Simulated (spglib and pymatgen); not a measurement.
Space group P6₃/mcm (No. 193); a = b = 8.9552 Å, c = 6.6471 Å, α = β = 90.00°, γ = 120.00°

```
atom  site  symmetry       x       y       z
----  ----  --------  ------  ------  ------
Dy      4d       3.2  0.3333  0.6667  0.0000
Dy      6g       m2m  0.2364  0.2364  0.7500
Tl      6g       m2m  0.4028  0.4028  0.2500
```

**Question.** Generate every atomic position in the conventional cell.

**Answer.** 16 atoms, in fractional coordinates:

```
atom       x       y       z
----  ------  ------  ------
Dy    0.3333  0.6667  0.0000
Dy    0.3333  0.6667  0.5000
Dy    0.6667  0.3333  0.0000
Dy    0.6667  0.3333  0.5000
Dy    0.0000  0.2364  0.2500
Dy    0.0000  0.7636  0.7500
Dy    0.2364  0.0000  0.2500
Dy    0.2364  0.2364  0.7500
Dy    0.7636  0.0000  0.7500
Dy    0.7636  0.7636  0.2500
Tl    0.0000  0.4028  0.7500
Tl    0.0000  0.5972  0.2500
Tl    0.4028  0.0000  0.7500
Tl    0.4028  0.4028  0.2500
Tl    0.5972  0.0000  0.2500
Tl    0.5972  0.5972  0.7500
```

The structure is the DFT-relaxed one (GGA, GGA+U or r2SCAN) of Materials Project entry mp-1181553. Worked out with spglib and pymatgen to 0.01 Å.
